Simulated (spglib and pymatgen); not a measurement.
The cell below is in an arbitrary setting: basis, origin, orientation and order of atoms are not standard.

```
CELL_PARAMETERS angstrom
     -2.06752     4.14186     5.90333
     -1.64826     5.35560    -7.44803
     -2.48893     2.95325    -0.39105
ATOMIC_POSITIONS crystal
  Eu 0.60030 0.17608 0.46022
  Eu 0.79944 0.87522 0.26108
```

Determine the space group and list the independent atoms.

Orthorhombic, point group mmm, Pearson symbol oS4; the primitive cell holds 2 atoms. Sites, in one of the equivalent choices of origin:

Space group Cmcm (No. 63); a = 3.8229 Å, b = 6.7574 Å, c = 6.4195 Å, α = 90.00°, β = 90.00°, γ = 90.00°

| atom | site | symmetry | x | y | z |
|---|---|---|---|---|---|
| Eu | 4c | m2m | 0.0000 | 0.1504 | 0.2500 |

The structure is the DFT-relaxed one (GGA, GGA+U or r2SCAN) of Materials Project entry mp-1057315. Worked out with spglib and pymatgen to 0.01 Å.
